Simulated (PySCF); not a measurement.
C2H4BF3, SMILES CBC(F)(F)F. Atoms are numbered in the order given.

```xyz
10

B      0.6838    -0.3890     0.9551
C     -0.0744    -0.1290    -0.4308
F     -1.1443     0.6904    -0.3488
F     -0.4991    -1.2570    -1.0358
F      0.8173     0.4710    -1.2649
H      1.4667    -1.3062     0.9532
C      0.3800     0.4873     2.1879
H     -0.0443     1.4755     1.9569
H      1.1948     0.5615     2.9216
H     -0.4349    -0.0752     2.6968
```

Coordinates come from a r2SCAN-D4/def2-SVP optimisation. The structure was generated by enumeration, and PubChem lists no compound with its InChIKey, so it may never have been made.

Two levels are set side by side: PBE/pcSseg-1 (PySCF) and PBE0/pcSseg-1 (PySCF). GIAO shifts against BF3 (¹¹B), CFCl3 (¹⁹F), TMS (¹H), TMS (¹³C) at the same level; non-relativistic, no solvent, atoms listed together averaged. Differences are taken from unrounded values.

```csv
quantity,PBE0
δ(¹¹B) of B1 (ppm),66.3
δ(¹³C) of C2 (ppm),135.9
δ(¹H) of H6 (ppm),7.17
δ(¹³C) of C7 (ppm),16.9
```

Task: What does PBE give, and how far is it from PBE0? (Estimate from the structure and the level; the computed values follow.)

Result: 
| quantity | PBE | PBE minus PBE0 |
|---|---|---|
| δ(¹¹B) of B1 (ppm) | 67.1 | 0.8 |
| δ(¹³C) of C2 (ppm) | 141.6 | 5.8 |
| δ(¹H) of H6 (ppm) | 7.23 | 0.06 |
| δ(¹³C) of C7 (ppm) | 18.0 | 1.1 |

Rough cost on one machine, each run with all the roots and properties that it gave: PBE0 against PBE within a factor of 2.
